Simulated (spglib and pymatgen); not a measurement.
## Zr₄CN₃ in R-3m

```cif
data_C3N9Zr12
_chemical_formula_sum 'Zr12 C3 N9'
_space_group_name_H-M_alt 'R-3m :H'
_space_group_IT_number 166
_space_group_name_Hall '-R 3 2"'
_cell_length_a 3.26681
_cell_length_b 3.26681
_cell_length_c 32.03159
_cell_angle_alpha 90.000
_cell_angle_beta 90.000
_cell_angle_gamma 120.000
loop_
_atom_site_label
_atom_site_type_symbol
_atom_site_symmetry_multiplicity
_atom_site_Wyckoff_symbol
_atom_site_fract_x
_atom_site_fract_y
_atom_site_fract_z
_atom_site_occupancy
Zr1 Zr 6 c 0.00000 0.00000 0.12575 1
Zr2 Zr 6 c 0.00000 0.00000 0.37460 1
C1 C 3 a 0.00000 0.00000 0.00000 1
N1 N 6 c 0.00000 0.00000 0.24851 1
N2 N 3 b 0.00000 0.00000 0.50000 1
```

**Question.** Do the factor-group analysis of the Γ-point phonons.

**Answer.** Point group -3m, 8 atoms in the primitive cell, 24 modes. Γ = 3A1g + 3Eg + 5A2u + 5Eu. Acoustic: A2u + Eu. IR active: 4A2u + 4Eu. Raman active: 3A1g + 3Eg. Silent: none. (Labels as in phonopy's character tables, standard setting.)

**Question.** Which tensor components does the point group allow?

**Answer.** 
```
Property                                                                                               Value
------------------------  ----------------------------------------------------------------------------------
Point group                                                                                              -3m
Centre of inversion                                                                                      yes
Chiral (Sohncke) group                                                                                    no
Spontaneous polarisation                                                                           forbidden
Dielectric tensor                                                      2 independent; non-zero ε11, ε22, ε33
Piezoelectric tensor                                                                                all zero
Elastic tensor            6 independent; non-zero C11, C12, C13, C14, C22, C23, C24, C33, C44, C55, C56, C66
```

(Cartesian frame: a along x, b in the xy plane; Voigt indices.)

Structure: Materials Project mp-1215387, relaxed with DFT. By spglib and pymatgen, symprec 0.01 Å.
